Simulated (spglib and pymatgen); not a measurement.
Simulated powder pattern, Fe Kα, λ = 1.93735 Å (kinematic, ideal powder, no thermal factors, no anomalous dispersion; the 14 strongest lines at most, above 1 %, up to 2θ = 90°):

```tsv
2θ (°)	I/Imax (%)
25.63	6.6
36.57	13
45.14	21
47.13	100
52.63	7.6
52.68	2.8
59.44	13
59.47	16
77.69	8.8
77.72	2.7
83.44	8.2
84.78	21
84.85	19
89.09	2.0
```

### Question
To which candidate does the pattern belong?
A) Ta2Si, I4/mcm (No. 140), a = b = 6.1755 Å, c = 5.0473 Å, α = β = γ = 90.00°
B) TaAs, I4₁md (No. 109), a = b = 3.4436 Å, c = 11.7359 Å, α = β = γ = 90.00°
C) TaS2, Fmm2 (No. 42), a = 3.3435 Å, b = 22.8620 Å, c = 5.7915 Å, α = β = γ = 90.00°
D) TaS2, R-3m, hexagonal axes (No. 166), a = b = 3.3834 Å, c = 19.0542 Å, α = β = 90.00°, γ = 120.00°

### Answer
A, Ta2Si, I4/mcm (No. 140), a = b = 6.1755 Å, c = 5.0473 Å, α = β = γ = 90.00°

Other candidates: TaAs, DFT-relaxed, Materials Project mp-1936; TaS2, DFT-relaxed, Materials Project mp-1411; TaS2, DFT-relaxed, Materials Project mp-555037.

The structure is the DFT-relaxed one (GGA, GGA+U or r2SCAN) of Materials Project entry mp-2783. Analysis: spglib and pymatgen, 0.01 Å.
